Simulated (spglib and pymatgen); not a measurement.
Space group Pnma (No. 62); a = 16.7325 Å, b = 3.7707 Å, c = 3.7920 Å, α = β = γ = 90.00°

```tsv
atom	site	symmetry	x	y	z
Tm	4c	.m.	0.3541	0.2500	0.2626
As	4c	.m.	0.0009	0.7500	0.2742
S	4c	.m.	0.1874	0.2500	0.2601
```

In the conventional cell, repeated periodically, the As atom at (0.0009, 0.7500, 0.2742) of the first cell is removed; no atom relaxes.

Q: What space group results, and how do the sites split?

A: Monoclinic, point group m (order 2, from 8), Pearson symbol mP11. (No energy is implied.) Sites in one of the equivalent settings:

Space group Pm (No. 6); a = 3.7920 Å, b = 3.7707 Å, c = 16.7325 Å, α = β = γ = 90.00°

```
atom  site  symmetry       x       y       z
----  ----  --------  ------  ------  ------
Tm      1b         m  0.2374  0.5000  0.8541
Tm      1a         m  0.7626  0.0000  0.1459
Tm      1a         m  0.7374  0.0000  0.6459
Tm      1b         m  0.2626  0.5000  0.3541
As      1a         m  0.2258  0.0000  0.5009
As      1b         m  0.7742  0.5000  0.4991
As      1b         m  0.7258  0.5000  0.9991
S       1b         m  0.2399  0.5000  0.6874
S       1a         m  0.7601  0.0000  0.3126
S       1a         m  0.7399  0.0000  0.8126
S       1b         m  0.2601  0.5000  0.1874
```

Structure: Materials Project mp-1102079, relaxed with DFT. By spglib and pymatgen, symprec 0.01 Å.
